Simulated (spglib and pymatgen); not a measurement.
Space group I4/mmm (No. 139); a = b = 4.0209 Å, c = 14.9032 Å, α = β = γ = 90.00°

```csv
atom,site,symmetry,x,y,z
Cs,2a,4/mmm,0.0000,0.0000,0.0000
As,4e,4mm,0.0000,0.0000,0.3412
Rh,4d,-4m2,0.0000,0.5000,0.2500
```

Question: Which reflections appear in the electron diffraction pattern down [111]?

Answer: one of each Friedel pair, out to 0.80 1/Å (kinematic intensities, thin crystal, no double diffraction; above 0.5 % of the strongest):

```
hkl      g (1/Å)  d (Å)  I (%)
-------  -------  -----  -----
1 0 -1     0.258  3.882    4.4
0 1 -1     0.258  3.882    4.4
1 -1 0     0.352  2.843     10
1 1 -2     0.376  2.656     97
2 0 -2     0.515  1.941     17
0 2 -2     0.515  1.941     17
2 -1 -1    0.560  1.785    1.3
1 -2 1     0.560  1.785    1.3
2 1 -3     0.591  1.691     46
1 2 -3     0.591  1.691     46
2 -2 0     0.703  1.422    100
2 2 -4     0.753  1.328     20
3 0 -3     0.773  1.294     25
0 3 -3     0.773  1.294     25
3 -1 -2    0.798  1.253     24
1 -3 2     0.798  1.253     24
```

Structure: Materials Project mp-569012, relaxed with DFT. (spglib and pymatgen; tolerance 0.01 Å.)
